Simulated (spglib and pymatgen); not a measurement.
```
CELL_PARAMETERS angstrom
      7.59379     0.00000     0.00000
     -3.79689     6.57642     0.00000
      0.00000     0.00000     3.81760
ATOMIC_POSITIONS crystal
  Er 0.59456 0.00000 0.50000
  Er 0.40544 0.40544 0.50000
  Er 0.00000 0.59456 0.50000
  In 0.73778 0.73778 0.00000
  In 0.00000 0.26222 0.00000
  In 0.26222 0.00000 0.00000
  Pt 0.33333 0.66667 0.00000
  Pt 0.66667 0.33333 0.00000
  Pt 0.00000 0.00000 0.50000
```

Task: Give it as an XYZ file.

Result: 
```xyz
9
Lattice="7.5938 0.0000 0.0000 -3.7969 6.5764 0.0000 0.0000 0.0000 3.8176" Properties=species:S:1:pos:R:3 pbc="T T T"
Er     4.5150     0.0000     1.9088
Er     1.5394     2.6663     1.9088
Er    -2.2575     3.9101     1.9088
In     2.8013     4.8519     0.0000
In    -0.9956     1.7245     0.0000
In     1.9912     0.0000     0.0000
Pt     0.0000     4.3843     0.0000
Pt     3.7969     2.1921     0.0000
Pt     0.0000     0.0000     1.9088
```

The structure is the DFT-relaxed one (GGA, GGA+U or r2SCAN) of Materials Project entry mp-3526. Analysis: spglib and pymatgen, 0.01 Å.
